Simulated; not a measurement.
# TiAl in Pmma

Space group Pmma (No. 51); a = 4.6298 Å, b = 2.8644 Å, c = 4.8940 Å, α = 90.00°, β = 90.00°, γ = 90.00°

```csv
atom,site,symmetry,x,y,z
Al,2f,mm2,0.2500,0.5000,0.6612
Ti,2e,mm2,0.2500,0.0000,0.1607
```

All Al atoms are moved by 0.15 Å along [110], the rest is kept.

### Question
What space group results, and how do the sites split?

### Answer
Monoclinic, point group m (order 2, from 8), Pearson symbol mP4. Geometry alone; nothing is said of energy. Sites in one of the equivalent settings:

Space group Pc (No. 7); a = 2.8644 Å, b = 4.8940 Å, c = 4.6298 Å, α = 90.00°, β = 90.00°, γ = 90.00°

```json
[
 {"atom": "Al", "site": "2a", "symmetry": "1", "x": "0.4724", "y": "0.3388", "z": "0.2224"},
 {"atom": "Ti", "site": "2a", "symmetry": "1", "x": "0.0000", "y": "0.1607", "z": "0.7500"}
]
```

Cell and atoms are relaxed ones (PBE, not spin-polarised, no dispersion term). The cell is a decorated prototype, which may or may not be a known phase. (spglib and pymatgen; tolerance 0.01 Å.)
